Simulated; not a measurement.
Worked example: self-consistent single point of NiSb (P1, 4 atoms in the cell) in the unnamed code.

Method of the run: PBE (plane waves, PAW; the unnamed code).

```
NiSb
1.0
    3.92967     0.00000     0.00000
   -1.96484     3.40319     0.00000
    0.00000     0.00000     5.11619
Ni Sb
2 2
Direct
  0.99389   0.99685   0.00155
  0.99827   0.00155   0.50396
  0.34159   0.66761   0.24963
  0.66625   0.33399   0.74485
```

Reference input (self-consistent single point, DFT, PBE, plane waves, default PAW files): basis.ecutwfc = 30.9 Ry; kpoints.mp_grid.grid = 5 5 4; hamiltonian.xc = pbe; hamiltonian.pseudopotentials = {kind: paw} (the program's default PAW files); scf.occupations.method = gaussian; scf.occupations.width = 0.02 Ry. This run's input differs from it in these lines:

Input for the unnamed code:
```diff
@@ -14,3 +14,3 @@
 kpoints:
-  mp_grid: { grid: [5, 5, 4] }
+  mp_grid: { grid: [7, 7, 5] }
 hamiltonian:
```

Log, with long lists cut:

```
SCF iter   1: F=—  HF=-24649.457486 eV  |F-HF|=—  |Δ(HF+E_count)|=         —  Δρ=3.83e-3  dr2=5.89e-3  ethr=1.77e-3  ⟨swp⟩=5.9  Hψ=18624  notcnv=0
all-band conjugate gradients solve this SCF's bands
preconditioner: auto → Kerker (q_TF=auto, 2.712 Å⁻¹)
SCF iter   2: F=—  HF=-24649.457071 eV  |F-HF|=—  |Δ(HF+E_count)|=   4.15e-4  Δρ=1.21e-3  dr2=6.40e-4  ethr=8.92e-6  ⟨swp⟩=2.0  Hψ=9497  notcnv=0
SCF iter   3: F=—  HF=-24649.457153 eV  |F-HF|=—  |Δ(HF+E_count)|=   8.21e-5  Δρ=5.22e-4  dr2=1.84e-4  ethr=9.70e-7  ⟨swp⟩=1.2  Hψ=5036  notcnv=0
SCF iter   4: F=—  HF=-24649.457172 eV  |F-HF|=—  |Δ(HF+E_count)|=   1.97e-5  Δρ=9.52e-5  dr2=6.75e-6  ethr=2.79e-7  ⟨swp⟩=2.2  Hψ=6036  notcnv=0
SCF iter   5: F=—  HF=-24649.457169 eV  |F-HF|=—  |Δ(HF+E_count)|=   3.34e-6  Δρ=3.33e-5  dr2=5.48e-7  ethr=1.02e-8  ⟨swp⟩=2.0  Hψ=6317  notcnv=0
SCF iter   6: F=-24649.457169 eV  HF=-24649.457169 eV  |F-HF|=3.21e-8  |Δ(HF+E_count)|=   4.17e-8  Δρ=8.81e-6  dr2=6.73e-8  ethr=1.52e-10  ⟨swp⟩=8.9  Hψ=24561  notcnv=0
SCF 1 converged in 6 iterations: F = -24649.457169 eV  dr2 = 6.73e-8
Free energy (F): -24649.457169 eV
Internal energy: -24649.377667 eV  (E = F + TS)
E sigma→0 (E₀):  -24649.417418 eV
Entropy (-TS):   -0.079502 eV (-19.876 meV/atom)
Fermi energy:    15.314905 eV
--- Forces (eV/Å), atoms counted from 1 ---
  atom   1  Ni     0.20939800     0.07646899    -0.02975060
  atom   2  Ni     0.16654162     0.00968384    -0.19664618
  atom   3  Sb    -0.33005117    -0.05891866    -0.00697606
  atom   4  Sb    -0.04588515    -0.02723542     0.23337059
--- Stress (GPa, compression-positive) ---
        4.449417       0.536130      -0.060725
        0.536130       4.330648      -0.019546
       -0.060725      -0.019546       3.575985
  P = ⅓ Tr σ = 4.1187 GPa (41.187 kbar)
  The stress holds the Pulay correction. Without it, at fixed plane waves, as pw.x and ABINIT print it: P = 4.0524 GPa
```

The run converged in 6 iterations. Against the reference run the free energy falls by 7.0 meV/atom, the pressure goes from 4.32 to 4.12 GPa and the largest force moves little (0.343 to 0.335 eV/Å).

The starting cell comes from a database of computed structures (which also holds hypothetical and non-ambient phases and stackings), without a prior relaxation at this level. Its atoms were displaced at random from the sites of space group no. 194. Spin polarisation is off. With a pressure of about 4 GPa the cell is away from its equilibrium volume at this level. The unnamed code's pressure includes its estimate of the finite-basis (Pulay) stress.
